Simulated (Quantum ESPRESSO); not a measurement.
```
Ba2LuNbO6
1.0
    0.00000     4.20116     4.20116
    4.20116     0.00000     4.20116
    4.20116     4.20116     0.00000
Ba Lu Nb O
2 1 1 6
Cartesian
  6.30175   6.30175   6.30175
  2.10058   2.10058   2.10058
  4.20117   4.20116   4.20116
  0.00000   0.00000   0.00000
  4.20117   6.38375   4.20116
  4.20117   2.01858   4.20116
  2.01858   4.20116   4.20116
  6.38375   4.20116   4.20116
  4.20116   4.20116   6.38375
  4.20117   4.20116   2.01858
```
The cell comes from the Materials Project (a computed structure). It is Ba2LuNbO6 in Fm-3m; whether this form has been observed was not checked. Stability against distortions was not tested. Forces on the atoms reach 1.10 eV/Å at this level. The run has no spin polarisation.

A lattice sum over point charges, one formal value an element (Ba +2, Lu +3, Nb +5, O -2), with no Sternheimer factor, costs far less than a self-consistent run. Taken along the main axis of each site's self-consistent tensor, it gives:

```json
[
 {"site": "O (atoms 5, 6, 7, 8, 9, 10)", "V along that axis, point charges (a.u.)": "0.181"}
]
```

How do the values of PBE PAW (JTH datasets; density from pw.x of a modified build of Quantum ESPRESSO, gradients reconstructed from it by a script) compare?


| site | Vzz, PAW (a.u.) | PAW over point charges |
|---|---|---|
| O | -0.060 | -0.3 |
Along that axis the sign differs on O.  Cores are frozen. Against all-electron runs on small test molecules, this scheme's |Vzz| missed by −2 to +6 % on O.
